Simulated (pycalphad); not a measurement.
**Phase fractions of Al-28.5Mg-1.43Cu (at.%)**

Source of the numbers: pycalphad with the COST 507 light-alloy database (1999); pressure 1 atm. The data set is of 1999 and partly superseded. Amounts are mole fractions of atoms. Diffusion is slow at the low end, where real alloys seldom reach equilibrium.

```json
[
 {"T (K)": "780", "LIQUID": "1.000", "FCC_A1": "-", "TAU": "-", "ALMG_BETA": "-"},
 {"T (K)": "740", "LIQUID": "0.799", "FCC_A1": "0.201", "TAU": "-", "ALMG_BETA": "-"},
 {"T (K)": "700", "LIQUID": "-", "FCC_A1": "(withheld)", "TAU": "(withheld)", "ALMG_BETA": "(withheld)"},
 {"T (K)": "660", "LIQUID": "-", "FCC_A1": "0.406", "TAU": "0.339", "ALMG_BETA": "0.255"},
 {"T (K)": "620", "LIQUID": "-", "FCC_A1": "0.371", "TAU": "0.337", "ALMG_BETA": "0.292"},
 {"T (K)": "580", "LIQUID": "-", "FCC_A1": "0.345", "TAU": "0.337", "ALMG_BETA": "0.318"},
 {"T (K)": "540", "LIQUID": "-", "FCC_A1": "0.326", "TAU": "0.338", "ALMG_BETA": "0.337"},
 {"T (K)": "500", "LIQUID": "-", "FCC_A1": "0.311", "TAU": "0.340", "ALMG_BETA": "0.349"},
 {"T (K)": "460", "LIQUID": "-", "FCC_A1": "0.299", "TAU": "0.344", "ALMG_BETA": "0.357"},
 {"T (K)": "420", "LIQUID": "-", "FCC_A1": "(withheld)", "TAU": "(withheld)", "ALMG_BETA": "(withheld)"},
 {"T (K)": "380", "LIQUID": "-", "FCC_A1": "0.284", "TAU": "0.357", "ALMG_BETA": "0.359"}
]
```

### Question
Complete the blanks.

### Answer

- 700, FCC_A1: 0.455
- 700, TAU: 0.341
- 700, ALMG_BETA: 0.204
- 420, FCC_A1: 0.291
- 420, TAU: 0.349
- 420, ALMG_BETA: 0.360

Database names, with the compositions (at.%) that they take in these runs: TAU: Al 55-57 Mg 40 Cu 4; ALMG_BETA: Al 61 Mg 39. FCC_A1 is fcc.
